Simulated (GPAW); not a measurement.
# Screening of a field by 1T-MnBrI monolayer

Aim: the dipole that a field along the normal induces in 1T-MnBrI monolayer.

Method: GPAW, PAW setups; layer in a repeated cell with vacuum, relaxation of atoms and in-plane cell, in the first sound run; inputs show where later runs differ, in GPAW 26.7.0.

**1. The starting structure**

The cell holds 3 atoms: 1 I, 1 Mn and 1 Br. Its edges and angles: a = 3.666 Å, b = 3.666 Å, c = 17.130 Å, α = 90.0°, β = 90.0°, γ = 120.0°. Vacuum lies along c.

**2. Relaxation**

Forces are removed first; all later runs use this geometry.

The input, run.py:

```python
import json
import numpy as np
from ase import Atoms
from ase.filters import FrechetCellFilter
from ase.optimize import BFGS
from gpaw import GPAW, PW

slab = Atoms(
    ['I', 'Mn', 'Br'],
    positions=[
        [1.83320, 1.05840, 7.00000],
        [0.00000, 0.00000, 8.72476],
        [-0.00000, 2.11680, 10.12950]],
    cell=[[3.6664, 0.0, 0.0], [-1.8332, 3.1752, 0.0], [0.0, 0.0, 17.1295]],
    pbc=[True, True, True],
    magmoms=[0.0, 4.0, 0.0])

slab.calc = GPAW(mode=PW(600), xc='PBE', kpts={'size': (9, 9, 1), 'gamma': True},
                 occupations={'name': 'fermi-dirac', 'width': 0.05}, nbands='160%',
                 convergence={'density': 1e-05}, maxiter=200,
                 symmetry={'tolerance': 1e-3}, txt='slab.txt')
result = {}
# The in-plane cell is free; stress needs a cell that repeats along all three vectors
path = []
opt = BFGS(FrechetCellFilter(slab, mask=[1, 1, 0, 0, 0, 1]), maxstep=0.2)
opt.attach(lambda: path.append((slab.get_potential_energy(), slab.positions.tolist(), slab.get_forces().tolist())))
result['relaxed'] = bool(opt.run(fmax=0.02, steps=45))
result['path'] = path
result['cell'] = slab.cell.tolist()
print('in-plane lattice', slab.cell.cellpar().round(4)[[0, 1, 5]])
energy = slab.get_potential_energy()
fermi = slab.calc.get_fermi_level()
v = slab.calc.get_electrostatic_potential().mean((0, 1)) - fermi
n = slab.calc.get_pseudo_density().mean((0, 1))
L = slab.cell[2, 2]
z = np.arange(len(v)) * L / len(v)
low, high = slab.positions[:, 2].min(), slab.positions[:, 2].max()
below, above = np.interp([low - 4.8, high + 4.8], z, v)
slopes = [np.interp(x, z, np.gradient(v, z)) for x in (low - 4.8, high + 4.8)]
eps = np.array([[slab.calc.get_eigenvalues(k, s) for k in range(len(slab.calc.get_ibz_k_points()))]
                for s in range(slab.calc.get_number_of_spins())]) - fermi
top, bottom = eps[eps < 0].max(), eps[eps > 0].min()
dipole = slab.get_dipole_moment()[2]
print(f'energy {energy:.4f} eV, Fermi level {fermi:.4f} eV, dipole {dipole:.5f} e A')
print(f'potential 4.8 A off the faces, from the Fermi level: lower {below:.4f} eV, upper {above:.4f} eV')
print(f'slope of the potential there: lower {slopes[0]:.5f}, upper {slopes[1]:.5f} eV/A')
print(f'nearest levels on the mesh: {top:.4f} and {bottom:.4f} eV')
print('magnetic moment', round(slab.get_magnetic_moment(), 3))
result.update(energy=energy, fermi=fermi, dipole=dipole, below=below, above=above, slopes=slopes, edges=[top, bottom],
              z=z.tolist(), v=v.tolist(), n=n.tolist(), positions=slab.positions.tolist(),
              forces=slab.get_forces(apply_constraint=False).tolist(), moments=slab.get_magnetic_moments().tolist())
json.dump(result, open('result.json', 'w'))
```

Launch:

```bash
$ OMP_NUM_THREADS=1 OPENBLAS_NUM_THREADS=1 python run.py
```

Log:

```text
Step          Energy          fmax
BFGS:    0      -13.975708        2.070725
BFGS:    1      -14.128326        1.747231
BFGS:    2      -14.489097        0.437565
BFGS:    3      -14.505684        0.262119
BFGS:    4      -14.511206        0.313757
BFGS:    5      -14.518989        0.332432
BFGS:    6      -14.531936        0.287438
BFGS:    7      -14.543461        0.159386
BFGS:    8      -14.547906        0.054115
BFGS:    9      -14.548398        0.010068
in-plane lattice [  4.0408   4.0408 120.    ]
energy -14.5484 eV, Fermi level -1.6070 eV, dipole -0.02230 e A
potential 4.8 A off the faces, from the Fermi level: lower 4.9108 eV, upper 4.9840 eV
slope of the potential there: lower -0.01683, upper -0.01665 eV/A
nearest levels on the mesh: -0.6146 and 0.6572 eV
magnetic moment 5.0
```

Elapsed: 8 min, on 1 thread of Intel Xeon 6975P-C (Granite Rapids), shared host; peak memory 0.53 GiB.

This step gave:

```yaml
dipole_along_the_normal: -0.02230 e·Å
levels_nearest_the_fermi_level_on_the_mesh: -0.6146, 0.6572 eV from the Fermi level
site_moments: 0.08941, 4.303, 0.08319 μB
sum_of_the_site_moments: 4.476 μB
```

Table of electrostatic potential energy of an electron (without an applied field's), less the Fermi level, planar mean by z:

| z (Å) | electrostatic potential energy of an electron (without an applied field's), less the Fermi level, planar mean (eV) |
| --- | --- |
| 0.0 | 4.95 |
| 0.5 | 4.94 |
| 1.0 | 4.93 |
| 1.5 | 4.92 |
| 2.0 | 4.91 |
| 2.5 | 4.91 |
| 3.0 | 4.90 |
| 3.5 | 4.89 |
| 4.0 | 4.87 |
| 4.5 | 4.84 |
| 5.0 | 4.71 |
| 5.5 | 4.19 |
| 6.0 | 1.96 |
| 6.5 | -6.04 |
| 7.0 | -15.7 |
| 7.5 | -7.17 |
| 8.0 | -2.37 |
| 8.5 | -6.30 |
| 9.0 | -5.76 |
| 9.5 | -3.73 |
| 10.0 | -10.2 |
| 10.5 | -5.55 |
| 11.0 | 2.33 |
| 11.5 | 4.48 |
| 12.0 | 4.92 |
| 12.5 | 5.00 |
| 13.0 | 5.01 |
| 13.5 | 5.01 |
| 14.0 | 5.00 |
| 14.5 | 4.99 |
| 15.0 | 4.98 |
| 15.5 | 4.97 |
| 16.0 | 4.97 |
| 16.5 | 4.96 |
| 17.0 | 4.95 |

The pseudo valence density, planar mean by z:

z (Å), pseudo valence density, planar mean (e/Å³) and a bar from the least value:
```
     0.00       0.00 
     0.52       0.00 
     0.87       0.00 
     1.40       0.00 
     1.75       0.00 
     2.27       0.00 
     2.80       0.00 
     3.15       0.00 
     3.67       0.00 
     4.19       0.00 
     4.54       0.00 
     5.07       0.01 
     5.42       0.03 #
     5.94       0.11 ###
     6.47       0.27 ######
     6.82       0.18 ####
     7.34       0.27 ######
     7.87       0.26 ######
     8.22       0.42 ##########
     8.74       1.29 ##############################
     9.09       0.65 ###############
     9.61       0.33 ########
    10.14       0.28 ######
    10.49       0.29 #######
    11.01       0.13 ###
    11.54       0.03 #
    11.89       0.01 
    12.41       0.00 
    12.76       0.00 
    13.28       0.00 
    13.81       0.00 
    14.16       0.00 
    14.68       0.00 
    15.21       0.00 
    15.56       0.00 
    16.08       0.00 
    16.43       0.00 
    16.95       0.00
```

Site moment by atom:

| atom | site moment (μB) |
| --- | --- |
| I1 | 0.09 |
| Mn2 | 4.30 |
| Br3 | 0.08 |

The relaxation lowered the energy of the cell by 0.574 eV (energies extrapolated to zero smearing; the optimiser's log prints free energies). The largest force left on a free atom is 0.0044 eV/Å.

**3. The slab's potential**

With the geometry fixed, the planar mean of the potential gives the vacuum level on each side.

This step: GPAW, PAW setups; slab in vacuum (GPAW 26.7.0).

run.py, as its differences from that of step 2:

```diff
@@ -3,4 +3,2 @@
 from ase import Atoms
-from ase.filters import FrechetCellFilter
-from ase.optimize import BFGS
 from gpaw import GPAW, PW
@@ -10,22 +8,15 @@
     positions=[
-        [1.83320, 1.05840, 7.00000],
-        [0.00000, 0.00000, 8.72476],
-        [-0.00000, 2.11680, 10.12950]],
-    cell=[[3.6664, 0.0, 0.0], [-1.8332, 3.1752, 0.0], [0.0, 0.0, 17.1295]],
-    pbc=[True, True, True],
+        [2.02042, 1.16649, 7.00000],
+        [-0.00000, -0.00000, 8.71241],
+        [0.00000, 2.33298, 10.14763]],
+    cell=[[4.04084, -0.0, 0.0], [-2.02042, 3.49947, 0.0], [0.0, 0.0, 17.1476]],
+    pbc=[True, True, False],
     magmoms=[0.0, 4.0, 0.0])
 
-slab.calc = GPAW(mode=PW(600), xc='PBE', kpts={'size': (9, 9, 1), 'gamma': True},
+slab.calc = GPAW(mode=PW(400), xc='PBE', kpts={'size': (9, 9, 1), 'gamma': True},
                  occupations={'name': 'fermi-dirac', 'width': 0.05}, nbands='160%',
                  convergence={'density': 1e-05}, maxiter=200,
+                 poissonsolver={'dipolelayer': 'xy'},
                  symmetry={'tolerance': 1e-3}, txt='slab.txt')
 result = {}
-# The in-plane cell is free; stress needs a cell that repeats along all three vectors
-path = []
-opt = BFGS(FrechetCellFilter(slab, mask=[1, 1, 0, 0, 0, 1]), maxstep=0.2)
-opt.attach(lambda: path.append((slab.get_potential_energy(), slab.positions.tolist(), slab.get_forces().tolist())))
-result['relaxed'] = bool(opt.run(fmax=0.02, steps=45))
-result['path'] = path
-result['cell'] = slab.cell.tolist()
-print('in-plane lattice', slab.cell.cellpar().round(4)[[0, 1, 5]])
 energy = slab.get_potential_energy()
```

Log:

```text
energy -14.5305 eV, Fermi level -1.6125 eV, dipole -0.01587 e A
potential 4.8 A off the faces, from the Fermi level: lower 4.8483 eV, upper 5.0523 eV
slope of the potential there: lower -0.00013, upper 0.00006 eV/A
nearest levels on the mesh: -0.6149 and 0.6574 eV
magnetic moment 5.0
```

Run time: 28 s. Hardware: 1 thread; peak memory 0.27 GiB.

This step gave:

* dipole along the normal: -0.01587 e·Å
* levels nearest the Fermi level on the mesh: -0.6149, 0.6574 eV from the Fermi level
* upper work function: 5.052 eV
* lower work function: 4.848 eV
* site moments: 0.08917, 4.302, 0.08322 μB
* upper ionisation energy: 5.667 eV
* sum of the site moments: 4.474 μB

Electrostatic potential energy of an electron (without an applied field's), less the Fermi level, planar mean against z:

z (Å), electrostatic potential energy of an electron (without an applied field's), less the Fermi level, planar mean (eV) and a bar from the least value:
```
      0.0        5.0 ##############################
      0.5        4.8 ##############################
      1.0        4.8 ##############################
      1.5        4.8 ##############################
      2.0        4.8 ##############################
      2.5        4.8 ##############################
      3.0        4.8 ##############################
      3.5        4.8 ##############################
      4.0        4.8 ##############################
      4.5        4.8 ##############################
      5.0        4.7 #############################
      5.5        4.2 #############################
      6.0        2.0 ##########################
      6.5       -6.0 ##############
      7.0      -15.6 
      7.5       -7.2 ############
      8.0       -2.4 ###################
      8.5       -6.3 ##############
      9.0       -5.8 ##############
      9.5       -3.7 #################
     10.0      -10.1 ########
     10.5       -5.6 ###############
     11.0        2.3 ##########################
     11.5        4.5 #############################
     12.0        4.9 ##############################
     12.5        5.0 ##############################
     13.0        5.0 ##############################
     13.5        5.1 ##############################
     14.0        5.1 ##############################
     14.5        5.1 ##############################
     15.0        5.1 ##############################
     15.5        5.1 ##############################
     16.0        5.1 ##############################
     16.5        5.1 ##############################
     17.0        5.0 ##############################
```

Table of pseudo valence density, planar mean by z:

| z (Å) | pseudo valence density, planar mean (e/Å³) |
| --- | --- |
| 0.00 | 0 |
| 0.64 | 0 |
| 1.07 | 0 |
| 1.71 | 0 |
| 2.36 | 3.7e-6 |
| 3.00 | 1.8e-5 |
| 3.43 | 6.7e-5 |
| 4.07 | 4.6e-4 |
| 4.72 | 0.00312 |
| 5.36 | 0.0212 |
| 5.79 | 0.0717 |
| 6.43 | 0.265 |
| 7.07 | 0.147 |
| 7.50 | 0.311 |
| 8.15 | 0.344 |
| 8.79 | 1.26 |
| 9.43 | 0.325 |
| 9.86 | 0.322 |
| 10.50 | 0.288 |
| 11.15 | 0.0923 |
| 11.57 | 0.0247 |
| 12.22 | 0.00319 |
| 12.86 | 4.2e-4 |
| 13.50 | 5.9e-5 |
| 13.93 | 1.6e-5 |
| 14.58 | 1.4e-6 |
| 15.22 | 0 |
| 15.86 | 0 |
| 16.29 | 0 |
| 16.93 | 0 |

The layer is gapped, so the Fermi level lies somewhere inside the gap, set by smearing and numerics, and these work functions are no property of the material; the band edges below the vacuum level are. The potential is flat to 1.3e-4 eV/Å where it is read, so the vacuum is wide enough.

**4. In a field**

A uniform field along the normal polarises the slab; the atoms stay fixed, so this is the electronic response alone.

run.py, as its differences from that of step 3:

```diff
@@ -4,2 +4,3 @@
 from gpaw import GPAW, PW
+from gpaw.external import ConstantElectricField
 
@@ -19,2 +20,3 @@
                  poissonsolver={'dipolelayer': 'xy'},
+                 external=ConstantElectricField(-0.2, [0, 0, 1]),
                  symmetry={'tolerance': 1e-3}, txt='slab.txt')
```

Log:

```text
energy -14.5413 eV, Fermi level -1.5850 eV, dipole -0.09292 e A
potential 4.8 A off the faces, from the Fermi level: lower 4.3204 eV, upper 5.5094 eV
slope of the potential there: lower -0.00009, upper 0.00008 eV/A
nearest levels on the mesh: -0.6040 and 0.6469 eV
magnetic moment 5.0
```

Wall time 95 s (1 thread); peak memory 0.41 GiB.

This step gave:

```yaml
dipole_along_the_normal: -0.09292 e·Å
levels_nearest_the_fermi_level_on_the_mesh: -0.6040, 0.6469 eV from the Fermi level
site_moments: 0.09079, 4.301, 0.08176 μB
potential_below_the_slab_the_applied_field_s_own_ramp_left_out: 4.320 eV from the Fermi level
potential_above_the_slab_the_applied_field_s_own_ramp_left_out: 5.509 eV from the Fermi level
```

Electrostatic potential energy of an electron (without an applied field's), less the Fermi level, planar mean against z:

```
z (Å)  electrostatic potential energy of an electron (without an applied field's), less the Fermi level, planar mean (eV)
  0.0                                                                                                                4.91
  0.5                                                                                                                4.32
  1.0                                                                                                                4.32
  1.5                                                                                                                4.32
  2.0                                                                                                                4.32
  2.5                                                                                                                4.32
  3.0                                                                                                                4.32
  3.5                                                                                                                4.32
  4.0                                                                                                                4.31
  4.5                                                                                                                4.29
  5.0                                                                                                                4.18
  5.5                                                                                                                3.69
  6.0                                                                                                                1.53
  6.5                                                                                                               -6.38
  7.0                                                                                                               -15.9
  7.5                                                                                                               -7.39
  8.0                                                                                                               -2.49
  8.5                                                                                                               -6.29
  9.0                                                                                                               -5.71
  9.5                                                                                                               -3.60
 10.0                                                                                                               -9.90
 10.5                                                                                                               -5.27
 11.0                                                                                                                2.69
 11.5                                                                                                                4.91
 12.0                                                                                                                5.38
 12.5                                                                                                                5.48
 13.0                                                                                                                5.50
 13.5                                                                                                                5.51
 14.0                                                                                                                5.51
 14.5                                                                                                                5.51
 15.0                                                                                                                5.51
 15.5                                                                                                                5.51
 16.0                                                                                                                5.51
 16.5                                                                                                                5.51
 17.0                                                                                                                5.17
```

Force by atom:

```csv
atom,x (eV/Å),y (eV/Å),z (eV/Å),size
I1,0.0000,-0.0003,0.0229,0.0229
Mn2,0.0000,0.0002,-0.0608,0.0608
Br3,0.0000,0.0001,0.0375,0.0375
```

The dipole is now -0.0929 e Å, against -0.016 in the run without a field.

**5. In a field**

run.py, as its differences from that of step 4:

```diff
@@ -20,3 +20,3 @@
                  poissonsolver={'dipolelayer': 'xy'},
-                 external=ConstantElectricField(-0.2, [0, 0, 1]),
+                 external=ConstantElectricField(-0.1, [0, 0, 1]),
                  symmetry={'tolerance': 1e-3}, txt='slab.txt')
```

Log:

```text
energy -14.5340 eV, Fermi level -1.5984 eV, dipole -0.05443 e A
potential 4.8 A off the faces, from the Fermi level: lower 4.5837 eV, upper 5.2803 eV
slope of the potential there: lower -0.00011, upper 0.00007 eV/A
nearest levels on the mesh: -0.6096 and 0.6521 eV
magnetic moment 5.0
```

The job ended after 93 s (1 thread; peak memory 0.41 GiB).

Numbers from this step:

```
dipole along the normal                                         : -0.05443 e·Å
levels nearest the Fermi level on the mesh                      : -0.6096, 0.6521 eV from the Fermi level
site moments                                                    : 0.08998, 4.302, 0.08249 μB
potential below the slab, the applied field's own ramp left out : 4.584 eV from the Fermi level
potential above the slab, the applied field's own ramp left out : 5.280 eV from the Fermi level
```

Table of electrostatic potential energy of an electron (without an applied field's), less the Fermi level, planar mean by z:

```csv
z (Å),"electrostatic potential energy of an electron (without an applied field's), less the Fermi level, planar mean (eV)"
0,4.93
1,4.58
2,4.58
3,4.58
4,4.58
5,4.44
6,1.76
7,-15.7
8,-2.44
9,-5.74
10,-10.0
11,2.50
12,5.16
13,5.27
14,5.28
15,5.28
16,5.28
17,5.08
```

The dipole is now -0.0544 e Å, against -0.016 in the run without a field.

**6. In a field**

run.py, as its differences from that of step 5:

```diff
@@ -20,3 +20,3 @@
                  poissonsolver={'dipolelayer': 'xy'},
-                 external=ConstantElectricField(-0.1, [0, 0, 1]),
+                 external=ConstantElectricField(-0.05, [0, 0, 1]),
                  symmetry={'tolerance': 1e-3}, txt='slab.txt')
```

Log:

```text
energy -14.5317 eV, Fermi level -1.6053 eV, dipole -0.03519 e A
potential 4.8 A off the faces, from the Fermi level: lower 4.7158 eV, upper 5.1661 eV
slope of the potential there: lower -0.00012, upper 0.00006 eV/A
nearest levels on the mesh: -0.6123 and 0.6547 eV
magnetic moment 5.0
```

The job ended after 97 s (1 thread; peak memory 0.41 GiB).

[end of part 1 of 2]

[Logs are printed without paths, hosts, clocks, repeated set-up lines and the standing remarks that a program may print on its own settings, such as how far it seeks lower states.]

[Hosts, paths, dates, database ids (printed as entryN), source tags and the programs' standing remarks are cut or masked in the printed files.]
